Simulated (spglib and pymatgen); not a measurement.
```
CELL_PARAMETERS angstrom
      0.00000     7.38713     9.35490
      4.15871     0.00000     9.35490
      4.15871     7.38713     0.00000
ATOMIC_POSITIONS crystal
  K  0.87537 0.87537 0.62463
  K  0.62463 0.62463 0.87537
  K  0.37463 0.37463 0.62537
  K  0.62537 0.62537 0.37463
  K  0.13669 0.13669 0.86331
  K  0.86331 0.86331 0.13669
  K  0.11331 0.11331 0.38669
  K  0.38669 0.38669 0.11331
  P  0.70489 0.29917 0.14957
  P  0.29917 0.70489 0.84637
  P  0.84637 0.14957 0.29917
  P  0.14957 0.84637 0.70489
  P  0.54511 0.95083 0.10043
  P  0.95083 0.54511 0.40363
  P  0.40363 0.10043 0.95083
  P  0.10043 0.40363 0.54511
  P  0.10490 0.39510 0.10490
  P  0.39510 0.10490 0.39510
  P  0.14510 0.85490 0.14510
  P  0.85490 0.14510 0.85490
```

### Question
Give the reciprocal lattice vectors (with 2π) and the volume of the Brillouin zone.

### Answer
rows in 1/Å:
```
-0.7554   0.4253   0.3358
 0.7554  -0.4253   0.3358
 0.7554   0.4253  -0.3358
```

Zone volume 0.4316 Å⁻³.

### Question
How many irreducible k-points remain of a Γ-centred 4×4×4 mesh, with time reversal?

### Answer
18 of 64.

Structure: Materials Project mp-569857, relaxed with DFT. (spglib and pymatgen; tolerance 0.01 Å.)
